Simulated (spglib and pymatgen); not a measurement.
**Tm3Mn3Ga2Si in P-62m**

Space group P-62m (No. 189); a = b = 7.0274 Å, c = 3.8624 Å, α = β = 90.00°, γ = 120.00°

| atom | site | symmetry | x | y | z |
|---|---|---|---|---|---|
| Tm | 3g | m2m | 0.4046 | 0.4046 | 0.5000 |
| Mn | 3f | m2m | 0.0000 | 0.2214 | 0.0000 |
| Ga | 2c | -6.. | 0.3333 | 0.6667 | 0.0000 |
| Si | 1b | -62m | 0.0000 | 0.0000 | 0.5000 |

**Question.** What layers does a cut along (101) meet, and what is the surface unit cell?

**Answer.** Surface mesh 7.027 Å × 8.019 Å, angle 116.0°, area 50.65 Å². The stacking repeats (up to a lateral shift) every 3.261 Å. Layers (atoms within 0.1 Å grouped), per mesh:

```json
[
 {"layer": "1", "height (Å)": "0.00", "atoms": "Si Tm", "gap to next (Å)": "0.54"},
 {"layer": "2", "height (Å)": "0.54", "atoms": "Ga", "gap to next (Å)": "0.36"},
 {"layer": "3", "height (Å)": "0.91", "atoms": "Mn", "gap to next (Å)": "0.41"},
 {"layer": "4", "height (Å)": "1.32", "atoms": "Tm", "gap to next (Å)": "0.31"},
 {"layer": "5", "height (Å)": "1.63", "atoms": "Mn", "gap to next (Å)": "0.31"},
 {"layer": "6", "height (Å)": "1.94", "atoms": "Tm", "gap to next (Å)": "0.41"},
 {"layer": "7", "height (Å)": "2.35", "atoms": "Mn", "gap to next (Å)": "0.36"},
 {"layer": "8", "height (Å)": "2.72", "atoms": "Ga", "gap to next (Å)": "0.54"}
]
```

Coordinates from mp-570450 of the Materials Project (computed, not measured). By spglib and pymatgen, symprec 0.01 Å.
